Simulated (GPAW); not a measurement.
Band structure of Ga3Pt5 (P1, 8 atoms in the cell).

```
CELL_PARAMETERS angstrom
      3.75486    -4.00276     0.00000
      3.75486     4.00276     0.00000
      0.00000     0.00000     3.96456
ATOMIC_POSITIONS crystal
  Ga 0.98704 0.99622 0.01277
  Ga 0.73972 0.29906 0.48880
  Ga 0.27356 0.69305 0.49495
  Pt 0.51609 0.53226 0.04047
  Pt 0.98337 0.50062 0.97066
  Pt 0.49787 0.01021 0.98188
  Pt 0.20342 0.19219 0.50834
  Pt 0.79893 0.77640 0.50213
```

Method of the run: PBEsol, GPAW PAW datasets PBEsol (made by gpaw-setup) (plane waves; GPAW).

Settings: mode = pw; ecut = 600 eV; xc = PBEsol; kpts = 3 3 4; mesh shift (steps) = 0 0 0; occupations.name = fermi-dirac; occupations.width = 0.05 eV; nbands = -16; convergence.density = 1e-05 e/electron; convergence.energy = 1e-05 eV/electron; symmetry.symmorphic = false; symmetry.tolerance = 0.0005; maxiter = 120; bandpath_npoints = 40.

The starting cell comes from a database of computed structures (which also holds hypothetical and non-ambient phases and stackings), without a prior relaxation at this level. Its atoms were displaced at random from the sites of space group no. 65. Spin-orbit coupling is off. Spin polarisation is off.

Levels in eV from the Fermi level, bands 41 to 48:
```csv
point,41,42,43,44,45,46,47,48
Γ,-1.49,-1.34,-1.06,-0.80,-0.28,0.37,0.84,1.09
X,-1.93,-1.57,-1.24,-0.22,1.35,2.48,3.69,3.77
S,-1.59,-1.39,-1.22,-0.86,-0.41,1.07,2.13,2.46
R,-2.03,-1.99,-1.89,-0.94,0.81,1.14,1.44,1.50
A,-1.98,-1.93,-1.81,-1.31,-0.21,-0.01,0.47,0.68
Z,-1.95,-1.85,-1.80,-1.41,-0.85,-0.14,1.58,2.42
Y,-1.95,-1.57,-1.23,-0.22,1.34,2.49,3.73,3.83
X1,-1.93,-1.57,-1.24,-0.22,1.35,2.48,3.69,3.77
A1,-1.98,-1.93,-1.81,-1.31,-0.21,-0.01,0.47,0.68
T,-1.97,-1.93,-1.81,-1.30,-0.25,-0.03,0.47,0.69
```

Bands cross the Fermi level along this path, so the cell is metallic at this level.
